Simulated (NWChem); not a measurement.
|  | SMILES | formula | geometry optimised at |
|---|---|---|---|
| A | C1([SiH2]CO1)=C | C3H6OSi | B3LYP/6-31G* (spherical d) |
| B | O1C[SiH2]C1 | C2H6OSi | PBE-D3(BJ)/def2-SVP |
| C | C=C(C)[SiH2]F | C3H7FSi | PBE0/def2-SVP |
| D | OCCO | C2H6O2 | PBE0/def2-SVP |

### Question
Rank by solvation free energy in water, lowest first, as NWChem gives it at PBE/def2-SVP with SMD on gas-phase geometries. Flexible species stand in one conformer each, which need not be the lowest.

### Answer
D (-6.8 kcal/mol), B (-0.7 kcal/mol), A (0.0 kcal/mol), C (2.0 kcal/mol)
